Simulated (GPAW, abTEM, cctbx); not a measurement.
# CrCd: the scripts behind a bonding study

Short scripts, each with its output. The start was made by putting kin elements into a known structure type; the compound need not exist, or be stable, in this form.

## 1. Build the all-electron density and subtract free atoms

```text
cell
1.0
     0.000000000    0.000000000    3.305074250
     3.330759560    0.000000000    0.000000000
     0.000000000    3.330759560    0.000000000
Cd Cr
1 1
Direct
0.000000000 0.000000000 0.000000000
0.500000000 0.500000000 0.500000000
```

```python
import numpy as np
from ase.io import read
from ase.units import Bohr
from gpaw import GPAW, PW, FermiDirac
from gpaw.calculator import GPAW as OldGPAW
from gpaw.mpi import serial_comm, world
from scipy.special import erfc
from scipy.spatial import cKDTree

atoms = read("cell.vasp")
atoms.set_initial_magnetic_moments([0, 3])
atoms.calc = GPAW(mode=PW(450), xc="PBE", kpts={"size": (7, 7, 7), "gamma": True},
                 occupations=FermiDirac(0.1), maxiter=120, symmetry={"tolerance": 1e-5}, txt="scf.txt")
atoms.get_potential_energy()
rho = atoms.calc.get_all_electron_density(gridrefinement=2)
moments = atoms.get_magnetic_moments() if atoms.calc.get_number_of_spins() == 2 else np.zeros(len(atoms))
total = atoms.get_magnetic_moment() if moments.any() else 0.0
if world.rank == 0:
    free = OldGPAW(mode=PW(450), xc="PBE", txt=None, communicator=serial_comm)
    neutral = atoms.copy()
    neutral.set_initial_magnetic_moments(None)
    free.initialize(neutral)
    free.set_positions(neutral)
    drho = rho - free.get_all_electron_density(gridrefinement=2)
    # GPAW starts from confined atoms: exchange their smooth part for that of the datasets' free atoms
    h = np.stack(np.meshgrid(*[np.fft.fftfreq(n, 1 / n) for n in drho.shape], indexing="ij"), -1)
    gabs = np.linalg.norm(h @ atoms.cell.reciprocal(), axis=-1)
    tails = np.fft.fftn(free.get_pseudo_density(gridrefinement=2))
    g, form, v0 = np.linspace(0, gabs.max(), 1500), {}, 0
    for e in set(atoms.symbols):
        idx = atoms.symbols.search(e)
        d = free.setups[idx[0]].data
        r, w = d.rgd.r_g * Bohr, d.rgd.r_g**2 * d.rgd.dr_g
        j0 = np.sinc(2 * g[:, None] * r)
        smooth = sum(f * p**2 for f, p in zip(d.f_j, d.phit_jg)) + np.sqrt(4 * np.pi) * d.nct_g
        full = sum(f * p**2 for f, p in zip(d.f_j, d.phi_jg)) + np.sqrt(4 * np.pi) * d.nc_g
        phase = sum(np.exp(-2j * np.pi * h @ s) for s in atoms.get_scaled_positions()[idx])
        tails -= np.interp(gabs, g, j0 @ (smooth * w)) * phase * drho.size / atoms.get_volume()
        form[e] = j0 @ (full * w)
        v0 += 2 * np.pi / 3 * 14.3996 * (full * w * r**2).sum() * len(idx)  # V A^3
    tails *= 0.5 * erfc((gabs - 1.8) / 0.25)  # the tails differ at long wavelengths alone
    drho += np.fft.ifftn(tails).real  # crystal minus superposed spherical free atoms
    np.save("drho.npy", drho)
    dv = atoms.get_volume() / drho.size
    print("grid", drho.shape, " electrons %.3f" % (rho.sum() * dv), " moved by bonding %.3f e" % (abs(drho).sum() * dv / 2))
    pts = np.indices(drho.shape).reshape(3, -1).T / drho.shape @ atoms.cell
    shifts = (np.indices((3, 3, 3)).reshape(3, -1).T - 1) @ atoms.cell
    images = (atoms.positions[None] + shifts[:, None]).reshape(-1, 3)
    dist, idx = cKDTree(images).query(pts, k=4)
    out = drho.ravel()[dist[:, 0] > 0.5]
    print("deformation density beyond 0.5 A of the nuclei: max %.3f, min %.3f e/A^3" % (out.max(), out.min()))
    tie = dist < dist[:, :1] + 1e-4
    q = -np.bincount((idx % len(atoms))[tie], (drho.ravel()[:, None] / tie.sum(1, keepdims=True) * tie)[tie], len(atoms)) * dv
    print("atom        x       y       z   Voronoi charge  moment")
    for a, s, c, m in zip(atoms, atoms.get_scaled_positions(), q, moments):
        print("%-2s%-3d %7.4f %7.4f %7.4f %10.3f %10.2f" % (a.symbol, a.index + 1, *s, c, m))
    np.savez("free.npz", g=g, **form)
    print("mean inner potential of superposed free atoms %.3f V" % (v0 / atoms.get_volume()))
    print("total magnetic moment %.3f muB" % total)
```

```console
$ OMP_NUM_THREADS=1 mpirun -n 4 gpaw python run.py > gpaw.log
```

```text
grid (36, 36, 36)  electrons 72.000  moved by bonding 0.443 e
deformation density beyond 0.5 A of the nuclei: max 0.027, min -0.198 e/A^3
atom        x       y       z   Voronoi charge  moment
Cd1    0.0000  0.0000  0.0000      0.010      -0.01
Cr2    0.5000  0.5000  0.5000     -0.010       3.32
mean inner potential of superposed free atoms 20.792 V
total magnetic moment 3.814 muB
```

Time: 12 s on 4 cores of Intel(R) Xeon(R) Platinum 8488C (Sapphire Rapids) (shared host), peak memory 0.71 GiB.

## 2. Fourier-transform the difference

```python
from cctbx import adptbx, crystal, miller, xray
from cctbx.eltbx import tiny_pse
import numpy as np

cs = crystal.symmetry(unit_cell=(3.3308, 3.3308, 3.3051, 90, 90, 90), space_group_symbol='Hall: -P 4 2')  # P4/mmm
atoms = [  # label, site, U (iso, or U11 U22 U33 U12 U13 U23 in A^2), occupancy
    ("Cd1", (0, 0, 0), 0.0000, 1),
    ("Cr1", (0.5, 0.5, 0.5), 0.0000, 1),
]
xs = xray.structure(crystal_symmetry=cs)
for label, site, u, occ in atoms:
    u = adptbx.u_cif_as_u_star(cs.unit_cell(), u) if isinstance(u, tuple) else u
    xs.add_scatterer(xray.scatterer(label, site=site, u=u, occupancy=occ))
xs.scattering_type_registry(table="wk1995")
drho = np.load("drho.npy")
T = np.array([[0, 1, 0], [0, 0, 1], [1, 0, 0]])  # conventional axes in terms of the primitive ones
dF = np.fft.ifftn(drho) * 36.66636  # electrons a conventional cell, indexed by primitive hkl
ms = miller.build_set(cs, anomalous_flag=False, d_min=0.9).sort("resolution")
iam = ms.structure_factors_from_scatterers(xs, algorithm="direct").f_calc()
p1 = xs.expand_to_p1()
z = np.array([tiny_pse.table(sc.scattering_type).atomic_number() for sc in p1.scatterers()])
x = np.array(p1.sites_frac())
free = np.load("free.npz")
print("static structure factors of the conventional cell: F in electrons, V (Mott-Bethe) in volts")
print("   h  k  l      d  |F| table  |F| free   |F| DFT   change   |V| free  |V| DFT  change %")
for h, d, table in list(zip(ms.indices(), ms.d_spacings().data(), iam.data()))[:16]:
    df = dF[tuple(np.rint(np.linalg.solve(T, h)).astype(int))]
    phase = np.exp(2j * np.pi * x @ h)
    f = sum(np.interp(1 / d, free["g"], free[sc.scattering_type]) * p for sc, p in zip(p1.scatterers(), phase))
    fz = (z * phase).sum()
    c = 14.3996 * d * d / (np.pi * cs.unit_cell().volume())
    v0, v1 = abs(fz - f) * c, abs(fz - f - df) * c
    print("%4d%3d%3d %7.4f %9.3f %9.3f %9.3f %8.3f %9.3f %8.3f %8s" % (h + (d, abs(table), abs(f), abs(f + df), abs(f + df) - abs(f), v0, v1, "%.1f" % (100 * (v1 / v0 - 1)) if v0 > 0.02 else "-")))
```

```console
$ python run.py
```

```text
static structure factors of the conventional cell: F in electrons, V (Mott-Bethe) in volts
   h  k  l      d  |F| table  |F| free   |F| DFT   change   |V| free  |V| DFT  change %
   1  0  0  3.3308    21.901    22.003    22.014    0.012     2.770    2.754     -0.6
   0  0  1  3.3051    21.873    21.974    21.990    0.016     2.766    2.745     -0.8
   1  1  0  2.3552    56.039    55.878    55.604   -0.274    11.179   11.369      1.7
   1  0  1  2.3461    55.962    55.801    55.528   -0.272    11.146   11.333      1.7
   1  1  1  1.9181    19.190    19.203    19.236    0.033     2.206    2.191     -0.7
   2  0  0  1.6654    48.192    48.109    48.043   -0.066     8.283    8.306      0.3
   0  0  2  1.6525    47.997    47.918    47.857   -0.061     8.221    8.242      0.3
   2  1  0  1.4896    17.517    17.493    17.543    0.050     1.805    1.791     -0.8
   2  0  1  1.4873    17.506    17.482    17.531    0.049     1.802    1.789     -0.8
   1  0  2  1.4804    17.473    17.449    17.498    0.049     1.795    1.781     -0.8
   2  1  1  1.3580    42.903    42.894    42.944    0.050     6.710    6.698     -0.2
   1  1  2  1.3528    42.800    42.792    42.843    0.051     6.681    6.670     -0.2
   2  2  0  1.1776    39.127    39.166    39.222    0.056     5.692    5.682     -0.2
   2  0  2  1.1730    39.024    39.065    39.122    0.057     5.665    5.655     -0.2
   3  0  0  1.1103    15.361    15.359    15.419    0.059     1.331    1.322     -0.7
   2  2  1  1.1093    15.355    15.353    15.365    0.012     1.330    1.328     -0.1
```

Time: 0.31 s on 1 core of Intel(R) Xeon(R) Platinum 8488C (Sapphire Rapids) (shared host), peak memory 0.08 GiB.

## 3. Rock the beam across one reflection

```python
import abtem
import numpy as np
from ase.build import make_supercell
from ase.io import read

abtem.config.set({"dask.lazy": False, "fft": "fftw", "diagnostics.progress_bar": False})
M = [[0, 0, 1], [0, -1, 0], [1, 0, 0]]  # rows: x, y and beam direction in the primitive cell's axes
unit = make_supercell(read("cell.vasp"), M)
unit.set_cell(list(unit.cell.lengths()) + [90, 90, 90], scale_atoms=True)
unit.positions[:, 2] += 0.8263  # keeps atomic planes off the slice boundaries
unit.wrap()
slab = unit * (1, 1, 152)
print(slab.get_chemical_formula(), "| box %.2f x %.2f x %.2f A" % tuple(slab.cell.lengths()))

# change of the potential by bonding, from the DFT deformation density (Poisson's equation term by term)
drho = np.load("drho.npy")
prim = read("cell.vasp")
h = np.stack(np.meshgrid(*[np.fft.fftfreq(n, 1 / n) for n in drho.shape], indexing="ij"), -1).reshape(-1, 3).astype(int)
g2 = ((h @ prim.cell.reciprocal()) ** 2).sum(1)
keep = (g2 > 0) & (g2 < 2.5**2)
shape = (75, 75, 20)
vg = np.zeros(shape, complex)
hm = h[keep] @ np.array(M).T
move = np.exp(-2j * np.pi * hm[:, 2] * (0.8263 / unit.cell[2, 2] - 0.5 / shape[2]))  # the same shift, sampled at mid-points
vg[tuple(hm.T % np.array(shape)[:, None])] = -14.3996 / np.pi * (np.fft.fftn(drho).ravel() / drho.size)[keep] / g2[keep] * move
dV = np.fft.ifftn(vg).real * vg.size
dV = dV.reshape(75, 75, 2, 10).mean(3) * unit.cell[2, 2] / 2  # V A, projected in each slice
dV = np.tile(dV.transpose(2, 0, 1), (152, 1, 1))


def build(atoms):
    p = abtem.Potential(atoms, gpts=(75, 75), slice_thickness=[slab.cell[2, 2] / 304] * 304,
                        parametrization="lobato", projection="infinite", exit_planes=76).build()
    p.array[:] += BONDING * dV
    return p


def potentials():
    yield build(slab)  # atoms at rest


for label, BONDING in (("IAM", 0.0), ("DFT", 1.0)):
    print("=====", label)
    potential = build(slab)
    print("grid", potential.gpts, "slices", potential.num_slices)
    thickness = potential.exit_thicknesses
    h = np.array(M) @ np.linalg.solve(np.array([[0, 1, 0], [0, 0, 1], [1, 0, 0]]), [1, 0, 0])
    ix, iy = round(h[0]) * 1, round(h[1]) * 1
    gxy = h[:2] / unit.cell.lengths()[:2]
    along = gxy / np.hypot(*gxy)
    across = np.array([-along[1], along[0]])
    bragg = 500 * abtem.PlaneWave(energy=300000).wavelength * np.hypot(*gxy)
    print("Bragg angle %.3f mrad; beam tilted 37 mrad off the zone axis across the row" % bragg)
    print("dark-field intensity of 1 0 0 against tilt along the row, in Bragg angles")
    print("  t (A)" + "".join("%8.2f" % s for s in [0.2, 0.4, 0.6, 0.8, 1.0, 1.2, 1.4, 1.6, 1.8, 2.0, 2.2, 2.4, 2.6]))
    rows = []
    row = [(n * ix, n * iy) for n in range(-8, 9)]
    for s in [0.2, 0.4, 0.6, 0.8, 1.0, 1.2, 1.4, 1.6, 1.8, 2.0, 2.2, 2.4, 2.6]:
        tilt = -s * bragg * along + 37 * across
        dp = abtem.PlaneWave(energy=300000, tilt=tuple(tilt)).multislice(potential).diffraction_patterns(max_angle="valid").array
        rows.append(dp[:, dp.shape[1] // 2 + ix, dp.shape[2] // 2 + iy])
        if s == 1.0:
            cx, cy = dp.shape[1] // 2, dp.shape[2] // 2
            share = sum(dp[:, cx + i, cy + j] for i, j in row if abs(i) < cx and abs(j) < cy) / dp.sum(axis=(1, 2))
            total = dp.sum(axis=(1, 2))
    for t, a in list(zip(thickness, np.array(rows).T))[1:]:
        print("%7.1f" % t + "".join("%8.4f" % v for v in a))
    print("at the Bragg tilt, share in the row:", share[1:].round(3).tolist(), "total:", total[1:].round(3).tolist())
```

```console
$ python run.py
```

```text
Cd152Cr152 | box 3.33 x 3.33 x 502.37 A
===== IAM
grid (75, 75) slices 304
Bragg angle 2.955 mrad; beam tilted 37 mrad off the zone axis across the row
dark-field intensity of 1 0 0 against tilt along the row, in Bragg angles
  t (A)    0.20    0.40    0.60    0.80    1.00    1.20    1.40    1.60    1.80    2.00    2.20    2.40    2.60
  125.6  0.0295  0.0310  0.0321  0.0328  0.0332  0.0332  0.0329  0.0320  0.0308  0.0291  0.0270  0.0247  0.0221
  251.2  0.0907  0.1029  0.1183  0.1289  0.1350  0.1294  0.1186  0.1019  0.0891  0.0755  0.0594  0.0433  0.0297
  376.8  0.1184  0.0796  0.0973  0.1717  0.2271  0.1716  0.0985  0.0806  0.1188  0.1208  0.0539  0.0205  0.0223
  502.4  0.2182  0.0591  0.0248  0.1351  0.2907  0.1377  0.0280  0.0619  0.2210  0.2330  0.0729  0.0136  0.0074
at the Bragg tilt, share in the row: [0.6449999809265137, 0.5370000004768372, 0.5640000104904175, 0.6480000019073486] total: [0.9950000047683716, 0.9900000095367432, 0.9879999756813049, 0.9850000143051147]
===== DFT
grid (75, 75) slices 304
Bragg angle 2.955 mrad; beam tilted 37 mrad off the zone axis across the row
dark-field intensity of 1 0 0 against tilt along the row, in Bragg angles
  t (A)    0.20    0.40    0.60    0.80    1.00    1.20    1.40    1.60    1.80    2.00    2.20    2.40    2.60
  125.6  0.0289  0.0304  0.0316  0.0323  0.0326  0.0327  0.0323  0.0315  0.0303  0.0286  0.0265  0.0242  0.0217
  251.2  0.0885  0.1008  0.1167  0.1278  0.1341  0.1283  0.1170  0.0999  0.0869  0.0736  0.0580  0.0426  0.0294
  376.8  0.1146  0.0765  0.0958  0.1716  0.2275  0.1715  0.0970  0.0777  0.1151  0.1179  0.0526  0.0199  0.0223
  502.4  0.2124  0.0558  0.0259  0.1375  0.2919  0.1401  0.0292  0.0587  0.2152  0.2296  0.0702  0.0130  0.0079
at the Bragg tilt, share in the row: [0.6420000195503235, 0.5389999747276306, 0.5680000185966492, 0.6510000228881836] total: [0.9950000047683716, 0.9909999966621399, 0.9879999756813049, 0.984000027179718]
```

Time: 11 s.

## 4. Scan a probe

```python
import abtem
import numpy as np
from ase.build import make_supercell
from ase.io import read

abtem.config.set({"dask.lazy": False, "fft": "fftw", "diagnostics.progress_bar": False})
M = [[0, 0, 1], [0, -1, 0], [1, 0, 0]]  # rows: x, y and beam direction in the primitive cell's axes
unit = make_supercell(read("cell.vasp"), M)
unit.set_cell(list(unit.cell.lengths()) + [90, 90, 90], scale_atoms=True)
unit.positions[:, 2] += 0.8263  # keeps atomic planes off the slice boundaries
unit.wrap()
slab = unit * (4, 4, 8)
print(slab.get_chemical_formula(), "| box %.2f x %.2f x %.2f A" % tuple(slab.cell.lengths()))

# change of the potential by bonding, from the DFT deformation density (Poisson's equation term by term)
drho = np.load("drho.npy")
prim = read("cell.vasp")
h = np.stack(np.meshgrid(*[np.fft.fftfreq(n, 1 / n) for n in drho.shape], indexing="ij"), -1).reshape(-1, 3).astype(int)
g2 = ((h @ prim.cell.reciprocal()) ** 2).sum(1)
keep = (g2 > 0) & (g2 < 2.5**2)
shape = (31, 31, 20)
vg = np.zeros(shape, complex)
hm = h[keep] @ np.array(M).T
move = np.exp(-2j * np.pi * hm[:, 2] * (0.8263 / unit.cell[2, 2] - 0.5 / shape[2]))  # the same shift, sampled at mid-points
vg[tuple(hm.T % np.array(shape)[:, None])] = -14.3996 / np.pi * (np.fft.fftn(drho).ravel() / drho.size)[keep] / g2[keep] * move
dV = np.fft.ifftn(vg).real * vg.size
dV = dV.reshape(31, 31, 2, 10).mean(3) * unit.cell[2, 2] / 2  # V A, projected in each slice
dV = np.tile(dV.transpose(2, 0, 1), (8, 4, 4))


def build(atoms):
    p = abtem.Potential(atoms, gpts=(124, 124), slice_thickness=[slab.cell[2, 2] / 16] * 16,
                        parametrization="lobato", projection="infinite", exit_planes=8).build()
    p.array[:] += BONDING * dV
    return p


def potentials():
    yield build(slab)  # atoms at rest


for label, BONDING in (("IAM", 0.0), ("DFT", 1.0)):
    print("=====", label)
    potential = build(slab)
    print("grid", potential.gpts, "slices", potential.num_slices)
    thickness = potential.exit_thicknesses
    probe = abtem.Probe(energy=300000, semiangle_cutoff=18)
    probe.grid.match(potential)
    print("wavelength %.5f A, largest angle on the grid %.0f mrad" % (probe.wavelength, min(probe.cutoff_angles)))
    detectors = {"ABF": (9, 18), "BF": (0, 9), "LAADF": (22, 58)}  # mrad
    columns = [  # name, x, y (A)
        ("Cd", 0.000, 0.000),
        ("Cr", 1.665, 1.665),
        ("void", 0.000, 1.665),
    ]
    scan = abtem.GridScan(start=(0.0000, 0.0000), end=(3.3308, 3.3308), gpts=(13, 13), endpoint=False)
    dets = [abtem.AnnularDetector(*v) for v in detectors.values()] + [abtem.PixelatedDetector(max_angle=27)]
    runs = [probe.scan(p, scan=scan, detectors=dets, max_batch=32) for p in potentials()]
    out = [sum(x[1:], x[0]) / len(x) for x in zip(*runs)]
    images = dict(zip(detectors, out))
    images["iCOM"] = out[-1].center_of_mass().integrate_gradient()
    np.save(label + "_pacbed.npy", out[-1].array.mean(axis=(1, 2)))
    print("PACBED pixel %.3f x %.3f mrad" % out[-1].angular_sampling)
    for name, im in images.items():
        im = im.interpolate(sampling=0.1, boundary="periodic").gaussian_filter(0.25)
        np.save(label + "_" + name + ".npy", im.array)
        print(name, "signal at the columns" + (", fraction of the beam" if name in detectors else ""))
        print("  t (A)     mean" + "".join("%10s" % c[0][:9] for c in columns))
        for t, a in list(zip(thickness, im.array))[1:]:
            at = [a[round((x - 0.0000) / im.sampling[0]) % a.shape[0], round((y - 0.0000) / im.sampling[1]) % a.shape[1]] for _, x, y in columns]
            print("%7.1f %8.5f" % (t, a.mean()) + "".join("%10.5f" % v for v in at))
```

```console
$ python run.py
```

```text
Cd128Cr128 | box 13.32 x 13.32 x 26.44 A
===== IAM
grid (124, 124) slices 16
wavelength 0.01969 A, largest angle on the grid 61 mrad
PACBED pixel 1.478 x 1.478 mrad
ABF signal at the columns, fraction of the beam
  t (A)     mean        Cd        Cr      void
   13.2  0.69168   0.46334   0.61963   0.71740
   26.4  0.65349   0.37928   0.46481   0.70610
BF signal at the columns, fraction of the beam
  t (A)     mean        Cd        Cr      void
   13.2  0.25727   0.16191   0.24901   0.26897
   26.4  0.24396   0.07336   0.22601   0.26894
LAADF signal at the columns, fraction of the beam
  t (A)     mean        Cd        Cr      void
   13.2  0.02801   0.22276   0.08376   0.00462
   26.4  0.05071   0.23154   0.16819   0.01049
iCOM signal at the columns
  t (A)     mean        Cd        Cr      void
   13.2  0.03111   0.10749   0.07860   0.01391
   26.4  0.03111   0.12379   0.12301   0.00180
===== DFT
grid (124, 124) slices 16
wavelength 0.01969 A, largest angle on the grid 61 mrad
PACBED pixel 1.478 x 1.478 mrad
ABF signal at the columns, fraction of the beam
  t (A)     mean        Cd        Cr      void
   13.2  0.69140   0.46270   0.61845   0.71733
   26.4  0.65271   0.37882   0.46241   0.70603
BF signal at the columns, fraction of the beam
  t (A)     mean        Cd        Cr      void
   13.2  0.25726   0.16205   0.24912   0.26887
   26.4  0.24388   0.07358   0.22615   0.26848
LAADF signal at the columns, fraction of the beam
  t (A)     mean        Cd        Cr      void
   13.2  0.02814   0.22298   0.08426   0.00468
   26.4  0.05114   0.23186   0.16922   0.01070
iCOM signal at the columns
  t (A)     mean        Cd        Cr      void
   13.2  0.03242   0.10933   0.08068   0.01467
   26.4  0.03242   0.12607   0.12578   0.00202
```

Time: 11 s.

[Outputs are excerpts: Python notices, other lines and further rows are left out; steps that failed or that the build refused (PBEsol, TPSS) are not shown.]

[Logs are printed without paths, hosts, clocks, repeated set-up lines and the standing remarks that a program may print on its own settings, such as how far it seeks lower states.]
